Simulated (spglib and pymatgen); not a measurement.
Space group I4/mcm (No. 140); a = b = 7.927 Å, c = 13.529 Å, α = β = γ = 90.00°

| atom | site | symmetry | x | y | z |
|---|---|---|---|---|---|
| Ba | 4a | 422 | 0.0000 | 0.0000 | 0.2500 |
| Pr | 8h | m.2m | 0.1632 | 0.3368 | 0.0000 |
| Co | 4b | -42m | 0.0000 | 0.5000 | 0.2500 |
| S | 16l | ..m | 0.3546 | 0.1454 | 0.1363 |
| S | 4c | 4/m.. | 0.0000 | 0.0000 | 0.0000 |

### Question
Which lines does a powder of this crystal give with neutron radiation (λ = 1.5401 Å)?

### Answer
Simulated powder pattern, neutron, λ = 1.5401 Å (kinematic, ideal powder, no thermal factors, coherent scattering alone; the 30 strongest lines at most, above 1 %, up to 2θ = 90°):

```
2θ (°)  I/Imax (%)       hkl
------  ----------  --------
26.03           27     (202)
30.84           13     (114)
31.90           21     (220)
32.08          100     (213)
34.83           17     (204)
35.78           55     (310)
41.81           21     (224)
41.96           34     (215)
46.27           13     (206)
48.68           10     (330)
51.50           25     (420)
51.62           22     (413)
53.53           21     (404)
54.17           21     (008)
54.69           11     (316)
58.75           19     (424)
58.86           12     (415)
62.31           16     (406)
64.26           13     (228)
64.72           12     (336)
66.64           35     (318)
66.67           17     (440)
66.78           39     (523)
71.31           24     (600)
73.10           18     (525)
75.25           14     (534)
78.00           26     (428)
80.34           15     (543)
83.01           27  (2 1 11)
89.33          9.7     (626)
```

The structure is the DFT-relaxed one (GGA, GGA+U or r2SCAN) of Materials Project entry mp-16451. (spglib and pymatgen; tolerance 0.01 Å.)
